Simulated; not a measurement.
# Is RhAu in the L11 ordering a stable metal?

The plan: relax RhAu in the L11 ordering, check its phonons, and, if the lattice is stable, compute its Eliashberg function and ρ(T).

Main program and level: unnamed code; DFT LDA, scalar-relativistic, plane waves, PAW.

Report form: the programs' logs are mostly left out.

The structure was built from a prototype and need not be the compound's stable phase.

## Step 1: The structure

It takes space group R-3m (No. 166, trigonal). Conventional cell: a = 2.790 Å, b = 2.790 Å, c = 13.666 Å, α = 90.00°, β = 90.00°, γ = 120.00°. Au has 6 Rh at 2.79 Å and 6 Au at 2.79 Å nearest. Nearest to Rh lie 6 Au at 2.79 Å and 6 Rh at 2.79 Å. Farther neighbours are not listed.

## Step 2: Relaxing cell and atoms

Lattice constant and positions set the bands and the force constants, so the cell is relaxed first.

File input.yaml:

```yaml
crystal:
  lattice:
    - [3.94497, 1.97248, 1.97248]
    - [1.97248, 3.94497, 1.97248]
    - [1.97248, 1.97248, 3.94497]
  atoms:
    - { symbol: Au, position: [0.0, 0.0, 0.0] }
    - { symbol: Rh, position: [0.5, 0.5, 0.5] }
kpoints:
  mp_grid: { grid: [12, 12, 12] }
hamiltonian:
  xc: lda
scf:
  occupations: { method: gaussian, width: 0.1 }
output:
  forces: true
  stress: true
  eigenvalues: true
  write_density: true
  write_potential: true
  elf: true
  volumetric_format: npy
relax:
  adjacent_minimum: "off"
  f_tol: 0.005
  max_steps: 80
  cell: { stress_tol: 0.05 }
```

Started as:

```
$ dft run input.yaml --threads 4 --pin off --max-ram 8192MiB --backend cpu --events-out ev --progress --plain --runs-dir out
```

Wall time 12 s (4 threads of Arm Neoverse V2, shared host); peak memory 0.42 GiB; 43 s of CPU time.

The steps of the relaxation:

```
step  energy less that of the first step (eV)  largest force component (eV/Å)  pressure (GPa)  volume (Å³)
   1                                   0.0000                          0.0000           -7.17        30.70
   2                                   0.0334                          0.0000           13.82        28.31
   3                                  -0.0238                          0.0000           -0.78        29.83
   4                                  -0.0243                          0.0000            0.15        29.72
   5                                  -0.0244                          0.0000            0.01        29.74
  6*                                  -0.0240                          0.0000            0.01        29.74
```

Relaxation steps marked * repeat the geometry before them on a plane-wave basis chosen anew for their cell, so energy and pressure can jump there. Relaxation step 2 was tried and not accepted.

The run keeps the 12 symmetry operations that it works with, so distortions that break them were not tested.

```
conventional cell, symmetrised  before   after  change
                         a (Å)   2.790   2.771  -0.7 %
                         b (Å)   2.790   2.771  -0.7 %
                         c (Å)  13.666  13.414  -1.8 %
              volume (Å³/atom)   15.35   14.87  -3.1 %
```

Final coordinates:

```cif
data_structure
_symmetry_space_group_name_H-M 'P 1'
_symmetry_Int_Tables_number 1
_cell_length_a 4.7488
_cell_length_b 4.7488
_cell_length_c 4.7488
_cell_angle_alpha 33.928
_cell_angle_beta 33.928
_cell_angle_gamma 33.928
_cell_volume 29.74
loop_
_atom_site_label
_atom_site_type_symbol
_atom_site_fract_x
_atom_site_fract_y
_atom_site_fract_z
_atom_site_occupancy
Au1 Au 0.00000 0.00000 0.00000 1
Rh2 Rh 0.50000 0.50000 0.50000 1
```

Numbers from this step:

- pressure: 0.006046 GPa
- volume per atom: 14.87 Å³
- metallic on mesh: yes
- gap on the k-mesh: 0 eV

Valence density in the ac plane of the conventional cell at fractional y = 0.000, with atoms of Au and Rh within 0.2 Å of it. It is the smooth field of the valence electrons, not physical close to the nuclei.

Ten steps, logarithmic in the rise over the least value, from '0' (0 e/Å³) to '9' (12 e/Å³), each cell a mean:
```
99875321235789
55432111112345
11112222222111
11123455543211
01123444432210
00011222221000
00012233322100
11223455543211
11123455543211
11111222221111
66542211123456
99875321235799
99864321235789
54432111112345
11112233322111
11224455543211
01123455543211
00011222221100
00012223221100
11123455543211
11123444433211
22211122211122
76643211123566
99875322246899
```
Columns run along a (2.8 Å), rows up along c (13.4 Å), edges of the conventional cell, whose origin can differ from the input's. Atoms in or near the plane, at fractional coordinates: Au at (0.00, 0.00), Rh at (0.00, 0.50).

Electrostatic potential energy in the ac plane of the conventional cell at fractional y = 0.000, with atoms of Au and Rh within 0.2 Å of it. With pseudopotentials it is smooth inside the atoms' cores, unlike the true potential.

Ten even steps from '_' (-41 eV) to '@' (25 eV), each cell a mean:
```
....::--**%%@@@@@@%%++--::..
****##%%@@@@@@@@@@@@%%%%##**
@@@@@@@@@@@@%%%%%%@@@@@@@@@@
@@@@@@@@%%**++++**##%%@@@@@@
@@@@@@@@%%##******##%%@@@@@@
@@@@@@@@@@@@@@@@@@@@@@@@@@@@
@@@@@@@@@@%%%%%%%%%%@@@@@@@@
@@@@@@%%##**++++++**%%@@@@@@
@@@@@@@@%%##******##%%@@@@@@
@@@@@@@@@@@@@@@@@@@@@@@@@@@@
--==++##%%@@@@@@@@@@%%**++==
______..++%%@@@@@@##==..____
______--**%%@@@@@@%%++::____
****##%%@@@@@@@@@@@@@@%%##**
@@@@@@@@@@%%%%%%%%@@@@@@@@@@
@@@@@@%%##**++++++**%%@@@@@@
@@@@@@@@%%##******##%%@@@@@@
@@@@@@@@@@@@@@@@@@@@@@@@@@@@
@@@@@@@@@@@@%%%%%%@@@@@@@@@@
@@@@@@@@%%**++++**##%%@@@@@@
@@@@@@@@%%##******##%%@@@@@@
@@@@@@@@@@@@@@@@@@@@@@@@@@@@
====++##%%@@@@@@@@@@%%**++==
......--++%%@@@@@@##==::....
```
Columns run along a (2.8 Å; values clipped at the 3rd and 97th percentile), rows up along c (13.4 Å), edges of the conventional cell, whose origin can differ from the input's. Atoms in or near the plane, at fractional coordinates: Au at (0.00, 0.00), Rh at (0.00, 0.50).

ELF in the ac plane of the conventional cell at fractional y = 0.000, with atoms of Au and Rh within 0.2 Å of it. It is the smooth field of the valence electrons, not physical close to the nuclei.

Values, 24 rows by 14 columns, each cell a mean:
```
0.63 0.61 0.55 0.48 0.39 0.30 0.24 0.22 0.25 0.31 0.41 0.50 0.56 0.61
0.38 0.37 0.34 0.30 0.26 0.23 0.21 0.20 0.22 0.24 0.27 0.31 0.35 0.37
0.26 0.25 0.24 0.23 0.22 0.23 0.24 0.25 0.24 0.23 0.22 0.23 0.24 0.25
0.25 0.25 0.23 0.22 0.26 0.33 0.39 0.41 0.38 0.32 0.25 0.23 0.23 0.25
0.22 0.22 0.21 0.22 0.25 0.30 0.33 0.35 0.33 0.30 0.25 0.22 0.21 0.22
0.16 0.16 0.18 0.19 0.21 0.23 0.23 0.24 0.23 0.22 0.21 0.19 0.17 0.16
0.15 0.16 0.19 0.22 0.25 0.28 0.29 0.30 0.29 0.27 0.24 0.21 0.18 0.16
0.19 0.20 0.23 0.27 0.33 0.38 0.41 0.42 0.40 0.37 0.31 0.25 0.22 0.20
0.21 0.22 0.23 0.26 0.31 0.35 0.39 0.41 0.39 0.35 0.29 0.25 0.23 0.22
0.21 0.21 0.22 0.23 0.24 0.25 0.26 0.26 0.26 0.25 0.24 0.23 0.22 0.21
0.47 0.45 0.41 0.32 0.25 0.22 0.22 0.23 0.22 0.22 0.27 0.35 0.42 0.46
0.75 0.74 0.70 0.58 0.40 0.27 0.24 0.25 0.24 0.29 0.44 0.62 0.71 0.75
0.71 0.70 0.65 0.52 0.36 0.25 0.23 0.24 0.23 0.26 0.40 0.56 0.66 0.70
0.34 0.33 0.31 0.26 0.23 0.22 0.22 0.23 0.22 0.22 0.24 0.27 0.31 0.33
0.21 0.21 0.22 0.24 0.25 0.27 0.29 0.30 0.29 0.27 0.25 0.23 0.22 0.21
0.21 0.21 0.23 0.26 0.32 0.38 0.42 0.43 0.41 0.37 0.31 0.26 0.23 0.21
0.18 0.19 0.21 0.25 0.31 0.35 0.38 0.39 0.37 0.34 0.30 0.25 0.21 0.19
0.15 0.16 0.18 0.21 0.23 0.25 0.27 0.27 0.26 0.25 0.23 0.20 0.17 0.15
0.17 0.18 0.19 0.20 0.22 0.23 0.25 0.25 0.24 0.23 0.21 0.20 0.18 0.18
0.24 0.23 0.22 0.24 0.28 0.33 0.38 0.39 0.37 0.31 0.25 0.22 0.22 0.23
0.25 0.25 0.23 0.22 0.25 0.30 0.36 0.38 0.35 0.29 0.24 0.22 0.23 0.25
0.27 0.26 0.25 0.24 0.23 0.22 0.22 0.22 0.21 0.22 0.23 0.24 0.26 0.26
0.46 0.44 0.41 0.35 0.29 0.25 0.22 0.21 0.22 0.26 0.31 0.37 0.42 0.45
0.70 0.65 0.59 0.51 0.42 0.32 0.25 0.22 0.25 0.33 0.44 0.53 0.60 0.67
```
Columns run along a (2.8 Å), rows up along c (13.4 Å), edges of the conventional cell, whose origin can differ from the input's. Atoms in or near the plane, at fractional coordinates: Au at (0.00, 0.00), Rh at (0.00, 0.50).

The largest force is now zero by symmetry and the largest stress component 0.0074 GPa.

## Step 3: Tight relaxation

No force is left; the cell is relaxed once more with another smearing and tight thresholds.

input.yaml, the sections that differ from step 2:

```yaml
crystal:
  lattice:
    - [3.8877602471, 1.9282679491, 1.9282679491]
    - [1.9282679491, 3.8877602471, 1.9282679491]
    - [1.9282679491, 1.9282679491, 3.8877602471]
  atoms:
    - { symbol: Au, position: [0.0, 0.0, 0.0] }
    - { symbol: Rh, position: [0.5, 0.5, 0.5] }
scf:
  occupations: { method: methfessel_paxton, width: 0.2 }
relax:
  adjacent_minimum: "off"
  f_tol: 0.001
  max_steps: 60
  cell: { stress_tol: 0.01 }
# kpoints, hamiltonian, output: as in step 2
```

Wall time 6.6 s (4 threads); peak memory 0.41 GiB; 24 s of CPU time.

Little changed from the start: no atom moved by 0.005 Å and no cell edge by 0.1 %.

This step gave:

```
pressure : 0.002064 GPa
```

Electrostatic potential energy in the ac plane of the conventional cell at fractional y = 0.333, with atoms of Au and Rh within 0.2 Å of it. With pseudopotentials it is smooth inside the atoms' cores, unlike the true potential.

Ten even steps from '_' (-37 eV) to '@' (25 eV), each cell a mean:
```
##******##%%%%@@@@@@@@@@@@%%
@@@@@@@@@@@@@@@@@@@@@@@@@@@@
@@@@@@@@@@%%##++==----==**%%
##@@@@@@%%++..____________--
%%@@@@@@%%**--__________..++
@@@@@@@@@@@@%%##******##%%%%
%%%%%%%%%%@@@@@@@@@@@@@@@@@@
**++++++**##%%@@@@@@@@@@@@%%
##**++**##%%%%@@@@@@@@@@@@%%
@@@@@@@@@@@@@@@@@@@@@@@@@@@@
@@%%%%%%%%@@@@@@@@@@@@@@@@@@
##++++++**##%%@@@@@@@@@@@@%%
##******##%%@@@@@@@@@@@@@@%%
@@@@@@@@@@@@@@@@@@@@@@@@@@@@
@@@@@@@@@@%%##++======++**##
##%%@@@@%%++::..........::==
##@@@@@@%%**--::........::++
@@@@@@@@@@@@%%##******####%%
@@%%%%%%@@@@@@@@@@@@@@@@@@@@
##**++++**##%%@@@@@@@@@@@@%%
##******##%%@@@@@@@@@@@@@@%%
@@@@@@@@@@@@@@@@@@@@@@@@@@@@
%%%%%%%%%%@@@@@@@@@@@@@@@@@@
**++++++**##%%@@@@@@@@@@@@%%
```
Columns run along a (2.8 Å; values clipped at the 3rd and 97th percentile), rows up along c (13.4 Å), edges of the conventional cell, whose origin can differ from the input's. Atoms in or near the plane, at fractional coordinates: Au at (0.67, 0.33), Rh at (0.67, 0.83).

Valence density in the ac plane of the conventional cell at fractional y = 0.333, with atoms of Au and Rh within 0.2 Å of it. It is the smooth field of the valence electrons, not physical close to the nuclei.

Values in e/Å³, 24 rows by 14 columns, each cell a mean:
```
 1  1  1  1  1  1  0  0  0  0  0  0  0  1
 0  0  0  0  0  0  0  0  0  0  0  0  0  0
 0  0  0  0  0  0  1  2  2  3  3  2  1  1
 1  0  0  0  1  1  3  7 11 12 12  9  5  2
 1  0  0  0  1  1  3  6  8 10  9  7  4  2
 0  0  0  0  0  0  1  1  1  1  1  1  1  0
 0  1  1  1  0  0  0  0  0  0  0  0  0  0
 1  2  2  2  1  1  1  0  0  0  0  0  0  1
 1  1  1  1  1  1  0  0  0  0  0  0  0  1
 0  0  0  0  0  0  0  0  0  0  0  0  0  0
 0  0  1  1  0  0  0  0  0  0  0  0  0  0
 1  1  2  1  1  1  0  0  0  0  0  0  0  1
 1  1  1  1  1  1  0  0  0  0  0  0  0  0
 0  0  0  0  0  0  0  0  0  0  0  0  0  0
 0  0  0  0  0  1  1  2  3  3  3  2  1  1
 1  0  0  0  1  2  4  8 11 12 12  9  6  3
 1  0  0  0  1  1  3  6  8 10  9  7  4  2
 0  0  0  0  0  0  1  1  1  2  2  1  1  1
 0  0  1  0  0  0  0  0  0  0  0  0  0  0
 1  1  2  1  1  1  0  0  0  0  0  0  0  1
 1  1  1  1  1  1  0  0  0  0  0  0  0  0
 0  0  0  0  0  0  0  0  0  0  0  0  0  0
 0  1  1  1  1  0  0  0  0  0  0  0  0  0
 1  2  2  2  1  1  1  0  0  0  0  0  0  1
```
Columns run along a (2.8 Å), rows up along c (13.4 Å), edges of the conventional cell, whose origin can differ from the input's. Atoms in or near the plane, at fractional coordinates: Au at (0.67, 0.33), Rh at (0.67, 0.83).

ELF in the ac plane of the conventional cell at fractional y = 0.333, with atoms of Au and Rh within 0.2 Å of it. It is the smooth field of the valence electrons, not physical close to the nuclei.

Values, 24 rows by 14 columns, each cell a mean:
```
0.34 0.38 0.40 0.39 0.36 0.31 0.26 0.23 0.22 0.21 0.21 0.23 0.25 0.28
0.25 0.26 0.26 0.26 0.25 0.24 0.23 0.22 0.21 0.21 0.21 0.22 0.23 0.23
0.22 0.22 0.23 0.22 0.22 0.25 0.31 0.40 0.45 0.46 0.46 0.42 0.35 0.28
0.29 0.24 0.25 0.24 0.26 0.38 0.56 0.70 0.74 0.76 0.75 0.72 0.63 0.47
0.27 0.23 0.24 0.23 0.25 0.34 0.50 0.64 0.69 0.71 0.70 0.67 0.57 0.43
0.22 0.22 0.23 0.22 0.22 0.23 0.25 0.30 0.33 0.34 0.34 0.31 0.28 0.24
0.27 0.29 0.30 0.29 0.28 0.26 0.24 0.23 0.21 0.21 0.21 0.22 0.23 0.25
0.36 0.41 0.43 0.42 0.38 0.33 0.28 0.23 0.22 0.21 0.21 0.22 0.25 0.30
0.34 0.37 0.38 0.38 0.35 0.31 0.27 0.22 0.19 0.18 0.18 0.21 0.24 0.28
0.25 0.26 0.27 0.27 0.25 0.23 0.21 0.18 0.16 0.15 0.15 0.17 0.20 0.22
0.23 0.24 0.25 0.25 0.23 0.22 0.20 0.19 0.18 0.17 0.17 0.18 0.19 0.21
0.32 0.37 0.39 0.38 0.33 0.27 0.23 0.22 0.23 0.24 0.23 0.22 0.23 0.26
0.29 0.34 0.37 0.36 0.31 0.25 0.22 0.23 0.24 0.25 0.25 0.23 0.22 0.23
0.22 0.22 0.22 0.22 0.22 0.22 0.24 0.25 0.26 0.27 0.26 0.26 0.24 0.23
0.26 0.23 0.21 0.22 0.25 0.29 0.34 0.40 0.44 0.46 0.45 0.42 0.37 0.32
0.34 0.26 0.22 0.24 0.31 0.41 0.50 0.59 0.65 0.69 0.67 0.61 0.54 0.46
0.32 0.25 0.22 0.23 0.29 0.38 0.46 0.55 0.60 0.64 0.62 0.57 0.51 0.43
0.24 0.22 0.20 0.21 0.23 0.26 0.30 0.34 0.37 0.38 0.38 0.35 0.32 0.28
0.23 0.24 0.25 0.25 0.23 0.22 0.23 0.24 0.25 0.25 0.25 0.24 0.23 0.22
0.31 0.37 0.41 0.39 0.34 0.27 0.23 0.23 0.24 0.25 0.25 0.23 0.22 0.24
0.28 0.32 0.35 0.34 0.31 0.27 0.23 0.21 0.22 0.22 0.22 0.22 0.22 0.23
0.22 0.23 0.24 0.23 0.23 0.21 0.20 0.18 0.16 0.16 0.16 0.17 0.19 0.20
0.27 0.29 0.30 0.29 0.28 0.25 0.22 0.19 0.17 0.15 0.16 0.18 0.21 0.24
0.37 0.40 0.42 0.41 0.38 0.33 0.27 0.22 0.20 0.19 0.20 0.22 0.25 0.31
```
Columns run along a (2.8 Å), rows up along c (13.4 Å), edges of the conventional cell, whose origin can differ from the input's. Atoms in or near the plane, at fractional coordinates: Au at (0.67, 0.33), Rh at (0.67, 0.83).

The largest force is now zero by symmetry and the largest stress component 0.0021 GPa, small enough for phonons.

## Step 4: Phonons by linear response: q 2×2×2, k 6×6×6

Before any scattering is computed, the phonons show whether the structure is a minimum.

File input.yaml:

```yaml
crystal:
  lattice:
    - [3.8874099865, 1.9279109527, 1.9279109527]
    - [1.9279109527, 3.8874099865, 1.9279109527]
    - [1.9279109527, 1.9279109527, 3.8874099865]
  atoms:
    - { symbol: Au, position: [0.0, 0.0, 0.0] }
    - { symbol: Rh, position: [0.5, 0.5, 0.5] }
kpoints:
  mp_grid: { grid: [6, 6, 6] }
hamiltonian:
  xc: lda
scf:
  occupations: { method: methfessel_paxton, width: 0.2 }
output:
  eigenvalues: true
phonons:
  method: dfpt
  qmesh: [2, 2, 2]
  temperatures: { t_max: 1000, t_step: 50 }
  qpath:
    path:
      - [[0.0, 0.0, 0.0], [0.5, 0.5, 0.5], [0.81198695, 0.18801305, 0.5]]
      - [[0.5, -0.18801305, 0.18801305], [0.5, 0.0, 0.0], [0.0, 0.0, 0.0], [0.34400653, -0.34400653, 0.0]]
      - [[0.65599347, 0.0, 0.34400653], [0.5, 0.0, 0.5], [0.0, 0.0, 0.0]]
    npoints: 10
```

The job ended after 28 s (4 threads; peak memory 0.58 GiB; 1.8 min of CPU time).

Numbers from this step:

```
share of imaginary modes in the plain interpolation between solved wavevectors : 0.077
highest frequency, solved or plainly interpolated                              : 228.9 cm⁻¹
```

Solved on the 2×2×2 mesh alone; all other wavevectors are interpolated. Phonon branches along the path, in cm⁻¹:

```
     point  branch 1  branch 2  branch 3  branch 4  branch 5  branch 6
         Γ         0         0         0       120       120       229
   halfway        33        33        80       105       105       209
         T        70        70        71        71       138       170
   halfway       -46        98       102       129       153       195
        H2       -23       110       142       147       165       202
jump to H0       -23       110       142       147       165       202
   halfway        83        92       129       146       174       182
         L        89       107       119       130       160       190
   halfway        59        74        89       126       149       204
         Γ         0         0         0       120       120       229
   halfway        34        96        98       136       155       200
        S0        10       112       131       159       163       199
jump to S2        10       112       131       159       163       199
   halfway       -72       100       134       149       168       218
         F       -88        84       135       148       172       226
   halfway       -38        59       113       134       143       210
         Γ         0         0         0       120       120       229
```

(Continued in part 2 of 2.)

[Logs are printed without paths, hosts, clocks, repeated set-up lines and the standing remarks that a program may print on its own settings, such as how far it seeks lower states.]

[Hosts, paths, dates, database ids (printed as entryN), source tags and the programs' standing remarks are cut or masked in the printed files.]
